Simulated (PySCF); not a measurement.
Gas-phase reaction: BF(OH)2 + 3 BH2F → 2 BO + 2 BF2 + 4 H2

Method: PySCF energies (xtb for GFN2) plus ideal-gas RRHO corrections (1 bar). † marks an energy on the PBE0/def2-TZVP geometry and frequencies; other levels use their own. CCSD(T) freezes the core. 6-31G* has spherical d functions here. Open shells (unrestricted): BO (multiplicity 2), BF2 (multiplicity 2); the rest are closed-shell singlets. GFN2 has no spin-polarisation term. B3LYP is the form with VWN-RPA correlation. BF(OH)2, BH2F: computed as isolated molecules; such fragments, hydroxides, amides, oligomers or adducts are transient or little studied in the gas. CCSD(T) isn't extrapolated to the basis-set limit; its ΔH°(298 K) is 977.9 kJ in def2-SVP and 999.8 kJ in def2-TZVPP. The harmonic model lacks anharmonicity and excited electronic states, which grow with temperature; levels with a mode under 35 cm⁻¹ are left out. Internal rotation in BF(OH)2 is treated as a harmonic vibration of one conformer, which makes the entropy rough.

ΔH° and ΔS° at 298 K: B3LYP/6-31G* 995 kJ, 479 J/K; CCSD(T)/def2-TZVPP† 1000 kJ, 478 J/K; GFN2-xTB 1244 kJ, 480 J/K; HF/def2-TZVP† 889 kJ, 478 J/K; PBE/def2-SVP 983 kJ, 479 J/K; PBE/def2-TZVP† 951 kJ, 478 J/K.

Q: With the heat capacities included, give log10 K (1 bar) at 500, 600, 800, 1800, 2000 K from B3LYP/6-31G*, CCSD(T)/def2-TZVPP†, GFN2-xTB, HF/def2-TZVP†, PBE/def2-SVP, PBE/def2-TZVP†.

A: 
```
T (K)  B3LYP/6-31G*  CCSD(T)/def2-TZVPP†  GFN2-xTB  HF/def2-TZVP†  PBE/def2-SVP  PBE/def2-TZVP†
-----  ------------  -------------------  --------  -------------  ------------  --------------
500           -78.6                -79.1    -104.5          -67.5         -77.3           -74.0
600           -61.0                -61.5     -82.7          -51.8         -59.9           -57.2
800           -39.0                -39.3     -55.3          -32.1         -38.2           -36.1
1800           -2.4                 -2.6      -9.9            0.6          -2.2            -1.2
2000            0.5                  0.3      -6.3            3.2           0.7             1.5
```
